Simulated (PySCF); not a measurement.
Gas-phase reaction: 2 MoF6 + 3 O2 → 2 MoOF4 + 4 FO

Computed with PySCF and rigid-rotor harmonic-oscillator thermochemistry at 1 bar. † marks an energy on the PBE0/def2-TZVP geometry and frequencies; other levels use their own. CCSD(T) freezes the core. Open shells (unrestricted): O2 (multiplicity 3), FO (multiplicity 2); the rest are closed-shell singlets. Spin-orbit splitting is ignored; it lowers the true energy and changes the entropy of FO. B3LYP is the form with VWN-RPA correlation. Mo: scalar-relativistic def2 core potential, no spin-orbit coupling. CCSD(T) isn't extrapolated to the basis-set limit. Warning, large T1 diagnostic: MoF6, MoOF4 (CCSD(T)/def2-SVP†).

| level | ΔH°(298 K), kJ |
|---|---|
| B3LYP/def2-TZVP† | 982 |
| BLYP/def2-TZVP† | 977 |
| CCSD(T)/def2-SVP† | ? |
| M06-2X/def2-TZVP† | ? |
| PBE/def2-TZVP† | ? |
| PBE0/def2-QZVP† | 1019 |
| PBE0/def2-TZVP | 996 |
| LDA/def2-TZVP† | ? |

Some entries are withheld; supply them.


- CCSD(T)/def2-SVP†, ΔH°(298 K), kJ: 952
- M06-2X/def2-TZVP†, ΔH°(298 K), kJ: 972
- PBE/def2-TZVP†, ΔH°(298 K), kJ: 1009
- LDA/def2-TZVP†, ΔH°(298 K), kJ: 1135
